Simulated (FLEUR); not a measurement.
**Cr3PtN: parallel and opposed starts**

Aim: find out whether Cr3PtN carries moments, and which collinear order costs least.

Calculated with FLEUR MaX-R8.1; PBE; all-electron FLAPW, Dirac cores, scalar-relativistic bands.

Most raw output is cut from this account.

## 1. Set-up

It takes space group Pm-3m (No. 221, cubic). Conventional cell: a = 3.913 Å, b = 3.913 Å, c = 3.913 Å, α = 90.00°, β = 90.00°, γ = 90.00°. Cr has 2 N at 1.96 Å nearest. Nearest to Pt lie 12 Cr at 2.77 Å. Nearest to N lie 6 Cr at 1.96 Å. Farther neighbours and most contacts between anions are not listed.

As a file:

```cif
data_structure
_symmetry_space_group_name_H-M 'P 1'
_symmetry_Int_Tables_number 1
_cell_length_a 3.9134
_cell_length_b 3.9134
_cell_length_c 3.9134
_cell_angle_alpha 90.000
_cell_angle_beta 90.000
_cell_angle_gamma 90.000
_cell_volume 59.93
loop_
_atom_site_label
_atom_site_type_symbol
_atom_site_fract_x
_atom_site_fract_y
_atom_site_fract_z
_atom_site_occupancy
Cr1 Cr 0.50000 0.00000 0.50000 1
Cr2 Cr 0.00000 0.50000 0.50000 1
Cr3 Cr 0.50000 0.50000 0.00000 1
Pt4 Pt 0.00000 0.00000 0.00000 1
N5 N 0.50000 0.50000 0.50000 1
```

The cell comes from a database of computed structures and need not be the stable phase.

## 2. Order 1, typed as ferro +++

The parallel start comes first: it shows whether parallel moments hold.

inpgen writes inp.xml from crystal.txt; cutoffs, mixing, functional, smearing and local orbitals are then set in the file. The k list default-1 (kpts.xml, not shown) is a Γ-centred 8×8×8 mesh; where the ranks do not divide the number of points, some are split in two of half the weight.

inp.xml reads:

```
<?xml version="1.0" encoding="UTF-8" standalone="no"?>
<fleurInput fleurInputVersion="0.39">
   <comment>
      Cr3PtN
   </comment>
   <calculationSetup>
      <cutoffs Kmax="4.4" Gmax="13.2" GmaxXC="13.2" numbands="0"/>
      <scfLoop itmax="90" minDistance="0.00002" maxIterBroyd="15" imix="Anderson" alpha="0.05" precondParam="0.0" spinf="2.0" sdNocoIR="T"/>
      <coreElectrons ctail="T" frcor="F" kcrel="0" coretail_lmax="0"/>
      <xcFunctional name="pbe" relativisticCorrections="F"/>
      <magnetism jspins="2"/>
      <soc l_soc="F" theta="0.0" phi="0.0" spav="F"/>
      <expertModes spex="0" secvar="F"/>
      <geometryOptimization l_f="F" forcealpha="1.0" forcemix="BFGS" epsdisp="0.00001" epsforce="0.00001"/>
      <ldaU l_linMix="F" mixParam="0.05" spinf="1.0"/>
   </calculationSetup>
   <cell>
      <bzIntegration valenceElectrons="63.0" mode="hist" fermiSmearingEnergy="0.00110248">
         <kPointListSelection listName="default-1"/>
         <xi:include xmlns:xi="http://www.w3.org/2001/XInclude" href="kpts.xml"> </xi:include>
      </bzIntegration>
      <xi:include xmlns:xi="http://www.w3.org/2001/XInclude" href="sym.xml"> </xi:include>
      <bulkLattice scale="1.0">
         <bravaisMatrix>
            <row-1>    7.3952219457235273     0.0000000000000000     0.0000000000000000</row-1>
            <row-2>    0.0000000000000000     7.3952219457235273     0.0000000000000000</row-2>
            <row-3>    0.0000000000000000     0.0000000000000000     7.3952219457235273</row-3>
         </bravaisMatrix>
      </bulkLattice>
   </cell>
   <atomSpecies>
      <species name="Chromium (2.500" element="Cr" atomicNumber="24">
         <mtSphere radius="2.3" gridPoints="761" logIncrement="0.016"/>
         <atomicCutoffs lmax="8" lnonsphr="6"/>
         <electronConfig flipSpins="F">
            <coreConfig>(1s1/2) (2s1/2) (2p1/2) (2p3/2)</coreConfig>
            <valenceConfig>(3s1/2) (3p1/2) (3p3/2) (4s1/2) (3d3/2) (3d5/2)</valenceConfig>
            <stateOccupation state="(4s1/2)" spinUp="0.5" spinDown="0.5"/>
            <stateOccupation state="(3d3/2)" spinUp="1.0" spinDown="1.0"/>
            <stateOccupation state="(3d5/2)" spinUp="2.75" spinDown="0.25"/>
         </electronConfig>
         <energyParameters s="4" p="4" d="3" f="4"/>
         <lo type="SCLO" l="0" n="3" eDeriv="0"/>
         <lo type="SCLO" l="1" n="3" eDeriv="0"/>
      </species>
      <species name="Platinum (Pt)" element="Pt" atomicNumber="78">
         <mtSphere radius="2.8" gridPoints="925" logIncrement="0.015"/>
         <atomicCutoffs lmax="10" lnonsphr="8"/>
         <electronConfig flipSpins="F">
            <coreConfig>(1s1/2) (2s1/2) (2p1/2) (2p3/2) (3s1/2) (3p1/2) (3p3/2) (4s1/2) (3d3/2) (3d5/2) (4p1/2) (4p3/2) (5s1/2) (4d3/2) (4d5/2) (4f5/2) (4f7/2)</coreConfig>
            <valenceConfig>(5p1/2) (5p3/2) (6s1/2) (5d3/2) (5d5/2)</valenceConfig>
            <stateOccupation state="(6s1/2)" spinUp="0.500000" spinDown="0.500000"/>
            <stateOccupation state="(5d3/2)" spinUp="1.800000" spinDown="1.800000"/>
            <stateOccupation state="(5d5/2)" spinUp="2.700000" spinDown="2.700000"/>
         </electronConfig>
         <energyParameters s="6" p="6" d="5" f="5"/>
         <lo type="SCLO" l="1" n="5" eDeriv="0"/>
      </species>
      <species name="Nitrogen (N)" element="N" atomicNumber="7">
         <mtSphere radius="1.3" gridPoints="431" logIncrement="0.024"/>
         <atomicCutoffs lmax="6" lnonsphr="4"/>
         <electronConfig flipSpins="F">
            <coreConfig>(1s1/2)</coreConfig>
            <valenceConfig>(2s1/2) (2p1/2) (2p3/2)</valenceConfig>
            <stateOccupation state="(2p1/2)" spinUp="0.500000" spinDown="0.500000"/>
            <stateOccupation state="(2p3/2)" spinUp="1.000000" spinDown="1.000000"/>
         </electronConfig>
         <energyParameters s="2" p="2" d="3" f="4"/>
      </species>
   </atomSpecies>
   <atomGroups>
      <atomGroup species="Chromium (2.500">
         <relPos label="                   1">1.000/2.000 .0000000000 1.000/2.000</relPos>
         <relPos label="                   2">.0000000000 1.000/2.000 1.000/2.000</relPos>
         <relPos label="                   3">1.000/2.000 1.000/2.000 .0000000000</relPos>
         <force calculate="T" relaxXYZ="TTT"/>
      </atomGroup>
      <atomGroup species="Platinum (Pt)">
         <relPos label="                   4">.0000000000 .0000000000 .0000000000</relPos>
         <force calculate="T" relaxXYZ="TTT"/>
      </atomGroup>
      <atomGroup species="Nitrogen (N)">
         <relPos label="                   5">1.000/2.000 1.000/2.000 1.000/2.000</relPos>
         <force calculate="T" relaxXYZ="TTT"/>
      </atomGroup>
   </atomGroups>
   <output dos="F" band="F" slice="F">
      <bandDOS minEnergy="-.5*Htr" maxEnergy="0.5*Htr" sigma="0.015" storeEVData="T"/>
      <plotting iplot="0" polar="F">
         <plot TwoD="T" vec1="  1.0  0.0  0.0" vec2="  0.0  1.0  0.0" vec3="  0.0  0.0  1.0" zero="  0.0  0.0  0.0" file="plot"/>
      </plotting>
      <moessbauerParams electricFieldGradient="F" isomerShift="F" coreHyperfine="F" valenceHyperfine="F"/>
   </output>
</fleurInput>
```

crystal.txt reads:

```
Cr3PtN
&input film=F cartesian=F /
3.91338292330  0.00000000000  0.00000000000
0.00000000000  3.91338292330  0.00000000000
0.00000000000  0.00000000000  3.91338292330
1.8897261246
1.0 1.0 1.0

5
24 0.50000000000  0.00000000000  0.50000000000 : 2.500
24 0.00000000000  0.50000000000  0.50000000000 : 2.500
24 0.50000000000  0.50000000000  0.00000000000 : 2.500
78 0.00000000000  0.00000000000  0.00000000000
7 0.50000000000  0.50000000000  0.50000000000

&kpt div1=8 div2=8 div3=8 gamma=T /
```

Started as:

```bash
OMP_NUM_THREADS=1 inpgen -f crystal.txt > inpgen.log  # inp.xml is then edited as shown
OMP_NUM_THREADS=1 mpirun -n 4 fleur_MPI > fleur.log
```

Run time: 3.3 min. Hardware: 4 MPI ranks of Arm Neoverse V1, shared host; peak memory 0.31 GiB; 13 min of CPU time.

Spin moment in the muffin-tin sphere by atom:

```csv
atom,spin moment in the muffin-tin sphere (μB)
Cr1,0.677
Cr2,0.677
Cr3,0.677
Pt4,0.071
N5,-0.019
```

Read from the output:

- free energy: -589240.8186 eV
- program's band gap on this mesh (in a metal only a level spacing): 0 eV
- magnetization: 2.161 μB
- final state: ferromagnetic

After 52 cycles the largest moment stands at 0.678 μB.

## 3. Start 2: ferri ++-

Another pattern of signs weighs the neighbour shells otherwise.

inp.xml, as its differences from that of step 2:

```diff
@@ -45,2 +45,16 @@
       </species>
+      <species name="Chromium (-2.500" element="Cr" atomicNumber="24">
+         <mtSphere radius="2.3" gridPoints="761" logIncrement="0.016"/>
+         <atomicCutoffs lmax="8" lnonsphr="6"/>
+         <electronConfig flipSpins="F">
+            <coreConfig>(1s1/2) (2s1/2) (2p1/2) (2p3/2)</coreConfig>
+            <valenceConfig>(3s1/2) (3p1/2) (3p3/2) (4s1/2) (3d3/2) (3d5/2)</valenceConfig>
+            <stateOccupation state="(4s1/2)" spinUp="0.5" spinDown="0.5"/>
+            <stateOccupation state="(3d3/2)" spinUp="1.0" spinDown="1.0"/>
+            <stateOccupation state="(3d5/2)" spinUp="0.25" spinDown="2.75"/>
+         </electronConfig>
+         <energyParameters s="4" p="4" d="3" f="4"/>
+         <lo type="SCLO" l="0" n="3" eDeriv="0"/>
+         <lo type="SCLO" l="1" n="3" eDeriv="0"/>
+      </species>
       <species name="Platinum (Pt)" element="Pt" atomicNumber="78">
@@ -74,2 +88,5 @@
          <relPos label="                   2">.0000000000 1.000/2.000 1.000/2.000</relPos>
+         <force calculate="T" relaxXYZ="TTT"/>
+      </atomGroup>
+      <atomGroup species="Chromium (-2.500">
          <relPos label="                   3">1.000/2.000 1.000/2.000 .0000000000</relPos>
```

crystal.txt, as its differences from that of step 2:

```diff
@@ -11,3 +11,3 @@
 24 0.00000000000  0.50000000000  0.50000000000 : 2.500
-24 0.50000000000  0.50000000000  0.00000000000 : 2.500
+24 0.50000000000  0.50000000000  0.00000000000 : -2.500
 78 0.00000000000  0.00000000000  0.00000000000
```

The job ended after 5.6 min (4 MPI ranks; peak memory 0.38 GiB; 22 min of CPU time).

Spin moment in the muffin-tin sphere by atom:

```
atom  spin moment in the muffin-tin sphere (μB)
 Cr1                                       1.67
 Cr2                                       1.67
 Cr3                                      -2.14
 Pt4                                       0.04
  N5                                      -0.01
```

Read from the output:

* free energy: -589241.2297 eV
* program's band gap on this mesh (in a metal only a level spacing): 0.001703 eV
* magnetization: 1.263 μB
* final state: ferrimagnetic

It lies 137 meV a seeded atom under the first start, and its largest moment is 2.14 μB against 0.678 μB.

## 4. Order 3, typed as no spin polarisation

A spinless run gives the zero against which the gain from the moments is read.

inp.xml, as its differences from that of step 3:

```diff
@@ -10,3 +10,3 @@
       <xcFunctional name="pbe" relativisticCorrections="F"/>
-      <magnetism jspins="2"/>
+      <magnetism jspins="1"/>
       <soc l_soc="F" theta="0.0" phi="0.0" spav="F"/>
@@ -31,3 +31,3 @@
    <atomSpecies>
-      <species name="Chromium (2.500" element="Cr" atomicNumber="24">
+      <species name="Chromium (Cr)" element="Cr" atomicNumber="24">
          <mtSphere radius="2.3" gridPoints="761" logIncrement="0.016"/>
@@ -37,19 +37,5 @@
             <valenceConfig>(3s1/2) (3p1/2) (3p3/2) (4s1/2) (3d3/2) (3d5/2)</valenceConfig>
-            <stateOccupation state="(4s1/2)" spinUp="0.5" spinDown="0.5"/>
-            <stateOccupation state="(3d3/2)" spinUp="1.0" spinDown="1.0"/>
-            <stateOccupation state="(3d5/2)" spinUp="2.75" spinDown="0.25"/>
-         </electronConfig>
-         <energyParameters s="4" p="4" d="3" f="4"/>
-         <lo type="SCLO" l="0" n="3" eDeriv="0"/>
-         <lo type="SCLO" l="1" n="3" eDeriv="0"/>
-      </species>
-      <species name="Chromium (-2.500" element="Cr" atomicNumber="24">
-         <mtSphere radius="2.3" gridPoints="761" logIncrement="0.016"/>
-         <atomicCutoffs lmax="8" lnonsphr="6"/>
-         <electronConfig flipSpins="F">
-            <coreConfig>(1s1/2) (2s1/2) (2p1/2) (2p3/2)</coreConfig>
-            <valenceConfig>(3s1/2) (3p1/2) (3p3/2) (4s1/2) (3d3/2) (3d5/2)</valenceConfig>
-            <stateOccupation state="(4s1/2)" spinUp="0.5" spinDown="0.5"/>
-            <stateOccupation state="(3d3/2)" spinUp="1.0" spinDown="1.0"/>
-            <stateOccupation state="(3d5/2)" spinUp="0.25" spinDown="2.75"/>
+            <stateOccupation state="(4s1/2)" spinUp="0.500000" spinDown="0.500000"/>
+            <stateOccupation state="(3d3/2)" spinUp="1.000000" spinDown="1.000000"/>
+            <stateOccupation state="(3d5/2)" spinUp="1.500000" spinDown="1.500000"/>
          </electronConfig>
@@ -85,8 +71,5 @@
    <atomGroups>
-      <atomGroup species="Chromium (2.500">
+      <atomGroup species="Chromium (Cr)">
          <relPos label="                   1">1.000/2.000 .0000000000 1.000/2.000</relPos>
          <relPos label="                   2">.0000000000 1.000/2.000 1.000/2.000</relPos>
-         <force calculate="T" relaxXYZ="TTT"/>
-      </atomGroup>
-      <atomGroup species="Chromium (-2.500">
          <relPos label="                   3">1.000/2.000 1.000/2.000 .0000000000</relPos>
```

crystal.txt reads:

```
Cr3PtN
&input film=F cartesian=F /
3.91338292330  0.00000000000  0.00000000000
0.00000000000  3.91338292330  0.00000000000
0.00000000000  0.00000000000  3.91338292330
1.8897261246
1.0 1.0 1.0

5
24 0.50000000000  0.00000000000  0.50000000000
24 0.00000000000  0.50000000000  0.50000000000
24 0.50000000000  0.50000000000  0.00000000000
78 0.00000000000  0.00000000000  0.00000000000
7 0.50000000000  0.50000000000  0.50000000000

&kpt div1=8 div2=8 div3=8 gamma=T /
```

Run time: 47 s. Hardware: 4 MPI ranks; peak memory 0.25 GiB; 3.1 min of CPU time.

Numbers from this step:

* free energy: -589240.7919 eV
* program's band gap on this mesh (in a metal only a level spacing): 0.02215 eV
* final state: non-magnetic (no spin polarisation)

It lies 8.89 meV a seeded atom over the first start.

## 5. A faulty input

An input with a fault is tried, to see how the program answers.

inp.xml, as its differences from that of step 2:

```diff
@@ -7,3 +7,3 @@
       <cutoffs Kmax="4.4" Gmax="13.2" GmaxXC="13.2" numbands="0"/>
-      <scfLoop itmax="90" minDistance="0.00002" maxIterBroyd="15" imix="Anderson" alpha="0.05" precondParam="0.0" spinf="2.0" sdNocoIR="T"/>
+      <scfLoop itmax="100" minDistance="0.00002" maxIterBroyd="15" imix="Anderson" alpha="0.05" precondParam="0.0" spinf="2.0" sdNocoIR="T"/>
       <coreElectrons ctail="T" frcor="F" kcrel="0" coretail_lmax="0"/>
@@ -18,3 +18,3 @@
       <bzIntegration valenceElectrons="63.0" mode="hist" fermiSmearingEnergy="0.00110248">
-         <kPointListSelection listName="default-1"/>
+         <kPointListSelection listName="mesh"/>
          <xi:include xmlns:xi="http://www.w3.org/2001/XInclude" href="kpts.xml"> </xi:include>
```

crystal.txt is that of step 2.

Started as:

```bash
OMP_NUM_THREADS=1 inpgen -f crystal.txt > inpgen.log  # inp.xml is then edited as shown
OMP_NUM_THREADS=4 fleur_MPI > fleur.log
```

The job ended after 2.5 s (1 MPI rank; peak memory 0.17 GiB).

The run ended with an error.

The program's message: “No kPointList named: mesh found.”

The fault in the input: a k list that isn't there.

listName must name a list in kpts.xml.

## 6. Ranking

Free energies are divided by the number of seeded atoms.

Orders:

```csv
start,final state,typed order kept,energy over the lowest (meV a seeded atom),largest sphere moment (μB),net moment (μB a primitive cell),mesh matched,CPU time (s)
ferro +++,ferromagnetic,yes,137.1,0.6775,2.161,yes,801.2
ferri ++-,ferrimagnetic,yes,0,2.138,1.263,yes,1336
no spin polarisation,non-magnetic,-,145.9,0,0,yes,186.3
```

## 7. Spin–orbit coupling, moments along [001]

Spin–orbit coupling ties the spins to the lattice and lets orbital moments form.

A new self-consistent run of the start ferri ++-, with the moments along z.

inp.xml, as its differences from that of step 2:

```diff
@@ -6,3 +6,3 @@
    <calculationSetup>
-      <cutoffs Kmax="4.4" Gmax="13.2" GmaxXC="13.2" numbands="0"/>
+      <cutoffs Kmax="4.4" Gmax="13.2" GmaxXC="13.2" numbands="163"/>
       <scfLoop itmax="90" minDistance="0.00002" maxIterBroyd="15" imix="Anderson" alpha="0.05" precondParam="0.0" spinf="2.0" sdNocoIR="T"/>
@@ -11,3 +11,3 @@
       <magnetism jspins="2"/>
-      <soc l_soc="F" theta="0.0" phi="0.0" spav="F"/>
+      <soc l_soc="T" theta="0.0" phi="0.0" spav="F"/>
       <expertModes spex="0" secvar="F"/>
@@ -40,2 +40,16 @@
             <stateOccupation state="(3d5/2)" spinUp="2.75" spinDown="0.25"/>
+         </electronConfig>
+         <energyParameters s="4" p="4" d="3" f="4"/>
+         <lo type="SCLO" l="0" n="3" eDeriv="0"/>
+         <lo type="SCLO" l="1" n="3" eDeriv="0"/>
+      </species>
+      <species name="Chromium (-2.500" element="Cr" atomicNumber="24">
+         <mtSphere radius="2.3" gridPoints="761" logIncrement="0.016"/>
+         <atomicCutoffs lmax="8" lnonsphr="6"/>
+         <electronConfig flipSpins="F">
+            <coreConfig>(1s1/2) (2s1/2) (2p1/2) (2p3/2)</coreConfig>
+            <valenceConfig>(3s1/2) (3p1/2) (3p3/2) (4s1/2) (3d3/2) (3d5/2)</valenceConfig>
+            <stateOccupation state="(4s1/2)" spinUp="0.5" spinDown="0.5"/>
+            <stateOccupation state="(3d3/2)" spinUp="1.0" spinDown="1.0"/>
+            <stateOccupation state="(3d5/2)" spinUp="0.25" spinDown="2.75"/>
          </electronConfig>
@@ -74,2 +88,5 @@
          <relPos label="                   2">.0000000000 1.000/2.000 1.000/2.000</relPos>
+         <force calculate="T" relaxXYZ="TTT"/>
+      </atomGroup>
+      <atomGroup species="Chromium (-2.500">
          <relPos label="                   3">1.000/2.000 1.000/2.000 .0000000000</relPos>
```

crystal.txt, as its differences from that of step 2:

```diff
@@ -11,3 +11,3 @@
 24 0.00000000000  0.50000000000  0.50000000000 : 2.500
-24 0.50000000000  0.50000000000  0.00000000000 : 2.500
+24 0.50000000000  0.50000000000  0.00000000000 : -2.500
 78 0.00000000000  0.00000000000  0.00000000000
@@ -15,2 +15,3 @@
 
+&soc 0.0000000 0.0000000 /
 &kpt div1=8 div2=8 div3=8 gamma=T /
```

Started as:

```bash
OMP_NUM_THREADS=1 inpgen -f crystal.txt > inpgen.log  # inp.xml is then edited as shown
OMP_NUM_THREADS=1 mpirun -n 4 fleur_MPI > fleur.log
```

Wall time 16 min (4 MPI ranks); peak memory 1 GiB; 65 min of CPU time.

Spin moment in the muffin-tin sphere by atom:

| atom | spin moment in the muffin-tin sphere (μB) |
| --- | --- |
| Cr1 | 1.66 |
| Cr2 | 1.66 |
| Cr3 | -2.12 |
| Pt4 | 0.04 |
| N5 | -0.01 |

Numbers from this step:

- free energy: -589242.3277 eV
- program's band gap on this mesh (in a metal only a level spacing): 7.60e-4 eV
- magnetization: 1.259 μB
- final state: ferrimagnetic
- orbital moment along the spin: 0.03442 μB

Orbital moment in the sphere, along the spin axis by atom:

| atom | orbital moment in the sphere, along the spin axis (μB) |
| --- | --- |
| Cr1 | 0.0250 |
| Cr2 | 0.0250 |
| Cr3 | -0.0344 |
| Pt4 | 0.0151 |
| N5 | 0.0009 |

## 8. Outcome

| Item | Value |
| --- | --- |
| lowest state found | ferrimagnetic (typed ferri ++-) |
| largest site spin moment | 2.14 μB |
| next finished state | ferromagnetic, 137 meV a seeded atom higher |
| energy gained by spin polarisation | 146 meV a seeded atom |
| orbital moment on the atom of largest spin, along its spin (spin–orbit run) | 0.0344 μB |

In words: The lowest state found is ferrimagnetic, reached from the start ferri ++-, with moments up to 2.14 μB. The next finished state costs 137 meV a seeded atom. On the atom of largest spin the orbital moment is almost quenched. Only 3 starts were tried; other patterns of signs, canted and longer-period orders were not.

[Logs and program files are shortened in this print: banners, set-up blocks, solver, clock and traceback lines can be left out without a mark of their own.]

[Logs are printed without paths, hosts, clocks, repeated set-up lines and the standing remarks that a program may print on its own settings, such as how far it seeks lower states.]

[Hosts, paths, dates, database ids (printed as entryN), source tags and the programs' standing remarks are cut or masked in the printed files.]

[Where a cell is said to come from a database of computed structures, the database is the Materials Project.]
